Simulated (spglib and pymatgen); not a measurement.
Space group Cm (No. 8); a = 20.086 Å, b = 4.033 Å, c = 13.453 Å, α = γ = 90.00°, β = 129.67°

| atom | site | symmetry | x | y | z |
|---|---|---|---|---|---|
| Cs | 2a | m | 0.4895 | 0.5000 | 0.6312 |
| Ti | 2a | m | 0.2034 | 0.5000 | 0.1975 |
| Ti | 2a | m | 0.2979 | 0.0000 | 0.8075 |
| Cu | 2a | m | 0.2592 | 0.5000 | 0.9347 |
| Cu | 2a | m | 0.2416 | 0.0000 | 0.0639 |
| Te | 2a | m | 0.1315 | 0.5000 | 0.9485 |
| Te | 2a | m | 0.3705 | 0.0000 | 0.0559 |
| Te | 2a | m | 0.1768 | 0.5000 | 0.6877 |
| Te | 2a | m | 0.3240 | 0.0000 | 0.3094 |
| Te | 2a | m | 0.4188 | 0.5000 | 0.8534 |
| Te | 2a | m | 0.0817 | 0.0000 | 0.1514 |
| Te | 2a | m | 0.1889 | 0.5000 | 0.3982 |
| Te | 2a | m | 0.3057 | 0.0000 | 0.5975 |

Compute the powder pattern for neutron radiation (λ = 1.5401 Å).

Simulated powder pattern, neutron, λ = 1.5401 Å (kinematic, ideal powder, no thermal factors, coherent scattering alone; the 30 strongest lines at most, above 1 %, up to 2θ = 90°):

```
2θ (°)   d (Å)  I/Imax (%)                hkl
------  ------  ----------  -----------------
8.53    10.355          53              (001)
11.43    7.730          39              (200)
13.16    6.721          39           (-2 0 2)
17.11    5.177          25              (002)
17.82    4.973          37           (-4 0 2)
23.00    3.862          58           (-1 1 1)
25.63    3.471          36              (111)
25.78    3.452          23              (003)
26.26    3.390          32           (-1 1 2)
26.86    3.315         100           (-6 0 3)
28.07    3.176          51              (310)
29.77    2.997          51           (-3 1 3)
29.88    2.987          23           (-6 0 1)
30.80    2.900          73              (112)
35.02    2.559          32           (-3 1 4)
38.46    2.338          29  (-7 1 3)+(-1 1 4)
42.35    2.132          32           (-7 1 1)
44.90    2.016          48              (020)
44.98    2.013          48              (114)
47.08    1.928          55           (-9 1 3)
47.92    1.896          31           (-8 0 7)
50.38    1.809          30           (-9 1 6)
53.10    1.723          59           (-6 2 3)
53.69    1.705          40           (-5 1 7)
63.49    1.464          26           (-1 1 7)
67.31    1.390          31              (713)
67.76    1.381          36           (-8 2 7)
72.30    1.305          23              (821)
78.95    1.211          27          (-15 1 9)
84.40    1.146          24           (-9 3 3)
```

Structure: Materials Project mp-1228812, relaxed with DFT. (spglib and pymatgen; tolerance 0.01 Å.)
